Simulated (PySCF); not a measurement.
Gas-phase reaction: BH₃ + Cl₂ ⇌ BHCl₂ + H₂

Method: PySCF energies (xtb for GFN2) plus ideal-gas RRHO corrections (1 bar). † marks an energy on the PBE0/def2-TZVP geometry and frequencies; other levels use their own. MP2 freezes the core. All species are closed-shell singlets. MP2 isn't extrapolated to the basis-set limit.

M06-2X/def2-TZVP† gives ΔH°(298 K) = -351 kJ.

What do ωB97X-V/def2-TZVP†, MP2/def2-SVP†, GFN2-xTB give?

ωB97X-V/def2-TZVP†: -348 kJ; MP2/def2-SVP†: -408 kJ; GFN2-xTB: -186 kJ. For scale, ΔH°(298 K) is -351 kJ at this level, -351 kJ at ωB97M-V/def2-TZVP†, and runs from -408 to -186 kJ over the 20 levels computed.
